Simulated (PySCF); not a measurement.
Gas-phase reaction: 4 H3SiOH + C4H8 (isobutene) ⇌ 4 H3SiOCH3

Energies from PySCF, thermal terms from the rigid-rotor harmonic-oscillator model, ideal gas at 1 bar. † marks an energy on the PBE0/def2-TZVP geometry and frequencies; other levels use their own. MP2 freezes the core. 6-31G* has spherical d functions here. All species are closed-shell singlets. B3LYP is the form with VWN-RPA correlation. H3SiOH: computed as isolated molecules; such fragments, hydroxides, amides, oligomers or adducts are transient or little studied in the gas. MP2 isn't extrapolated to the basis-set limit; its ΔH°(298 K) is 124.8 kJ in def2-SVP and 163.7 kJ in def2-TZVPP. The harmonic model lacks anharmonicity and excited electronic states, which grow with temperature; levels with a mode under 35 cm⁻¹ are left out. Internal rotation in H3SiOH, C4H8 (isobutene), H3SiOCH3 is treated as a harmonic vibration of one conformer, which makes the entropy rough.

```csv
level,"ΔE electronic, kJ","ΔH°(298 K), kJ","ΔS°(298 K), J/K","ΔG°(2500 K), kJ"
B3LYP/def2-TZVP†,112,128,-126,455
HF/6-31G*,30,52,-132,399
MP2/def2-SVP†,109,125,-126,452
PBE0/def2-SVP†,75,91,-126,419
ωB97X-V/def2-TZVP†,92,108,-126,435
```
ΔH° is lowest at HF/6-31G* and highest at B3LYP/def2-TZVP†. No reference value is set beside these.
